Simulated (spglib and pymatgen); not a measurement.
Simulated powder pattern, Cu Kα, λ = 1.54184 Å (kinematic, ideal powder, no thermal factors, no anomalous dispersion; the 14 strongest lines at most, above 1 %, up to 2θ = 90°):

```csv
2θ (°),I/Imax (%)
20.74,46
21.46,39
30.13,21
33.26,51
34.45,100
35.51,20
35.93,41
40.51,24
41.20,23
42.50,40
42.66,80
48.61,32
54.10,58
55.85,32
```

Task: Pick the candidate that matches the pattern.
A. RbV5S8, C2/m (No. 12), a = 17.7979 Å, b = 3.2923 Å, c = 8.5459 Å, α = γ = 90.00°, β = 104.34°
B. RbV3O8, P2₁/m (No. 11), a = 5.0065 Å, b = 8.4169 Å, c = 7.9069 Å, α = γ = 90.00°, β = 96.94°
C. Ta3VS6, P6₃22 (No. 182), a = b = 5.7692 Å, c = 12.2690 Å, α = β = 90.00°, γ = 120.00°
D. KV5S8, C2/m (No. 12), a = 17.4521 Å, b = 3.3125 Å, c = 8.7854 Å, α = γ = 90.00°, β = 104.05°

Result: A, RbV5S8, C2/m (No. 12), a = 17.7979 Å, b = 3.2923 Å, c = 8.5459 Å, α = γ = 90.00°, β = 104.34°

Other candidates: RbV3O8, DFT-relaxed, Materials Project mp-16864; Ta3VS6, DFT-relaxed, Materials Project mp-1190092; KV5S8, DFT-relaxed, Materials Project mp-1103728.

Structure: Materials Project mp-1104630, relaxed with DFT. Analysis: spglib and pymatgen, 0.01 Å.
